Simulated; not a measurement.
Defect migration in wurtzite Al0.75Sc0.25N, ordered: interstitial H, charge state +1. Method: PBE, PAW (plane waves to 420 eV).

Cell of 96 host sites held at the relaxed PBE lattice; the Γ point alone; Fermi-Dirac width 0.01 eV, spin-restricted; finite-size errors left in. Energies are static. The host is a small ordered model of a random alloy. The charge state is imposed; whether it is stable for some Fermi level was not computed. Sites that were not tried may lie lower.

The step: one H atom jumps by itself; the atom moves 2.21 Å along (0.00, 0.69, 0.00) of the unit cell; the moving atom starts with neighbours Al at 2.03, Al at 2.16; N at 1.05, N at 2.13, N at 2.14; Sc at 2.05 Å and ends with Al at 2.03, Al at 2.16; N at 1.05, N at 2.13, N at 2.14; Sc at 2.05 Å. On the band's own sampling the forward barrier is 0.65 eV. Harmonic modes of the moving H atom alone, all others held, come from finite differences of 0.015 Å. The saddle point's order was not checked, and it lies on a symmetry element of the cell, where a band can be held.

Task: Give the atom's modes at both geometries.

Result: start 28.7, 32.0, 85.7 THz; saddle point 12.4i, 49.9 and 82.9 THz.

Task: What attempt frequency and zero-point change of the barrier follow from these modes alone, and what classical rate at 500 K?

Result: ν = (28.7 × 32.0 × 85.7) / (49.9 × 82.9) ≈ 19 THz. The zero-point energy changes the barrier by h/2 × (132.8 − 146.4) THz = -0.028 eV. The classical rate is ν exp(−0.65/0.0431) ≈ 5000000 s⁻¹. One atom's modes give a rough prefactor, not that of the whole cell.
